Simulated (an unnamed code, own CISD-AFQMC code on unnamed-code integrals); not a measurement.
H4NSSi, SMILES `[SiH3][N+]S` (lower singlet; Si–N–S–H torsion 0°) (charge 1, multiplicity 1). This singlet lies 0.89 eV below the relaxed triplet at the level frozen-core CCSD(T)/cc-pVTZ // B3LYP-D3(BJ)/def2-TZVP (unnamed code).

Cartesian coordinates (Å):
```xyz
7

Si    -0.9782     0.0023     0.0816
N      0.6469    -0.7987     0.2292
S      2.0829    -0.4380    -0.0198
H     -1.4491    -0.0876     1.4739
H     -1.6461    -0.9159    -0.8559
H     -0.7488     1.3667    -0.4228
H      2.0923     0.8712    -0.4862
```
Charge +1, spin multiplicity 1.

Frozen-core correlation energies in cc-pVDZ at a geometry from B3LYP-D3(BJ)/def2-TZVP, on an HF energy of -742.89889 Ha (<S^2> = 0.00, restricted and unstable towards unrestricted orbitals). Wave-function levels are from the unnamed code, the walk from an own CISD-AFQMC code on the unnamed code integrals (time step 0.005/Ha, trial state from CCSD amplitudes, largest double 0.12).

```
level    correlation energy (mHa)
-------  ------------------------
MP2                        -390.2
CCSD                       -434.2
CCSD(T)                    -450.1
```

Problem. What correlation energy does phaseless AFQMC give, and where does it lie among these levels?

Solution. -451.5 ± 0.4 mHa (one standard error). AFQMC minus each level: MP2 -61.3 mHa, CCSD -17.3 mHa, CCSD(T) -1.4 mHa.
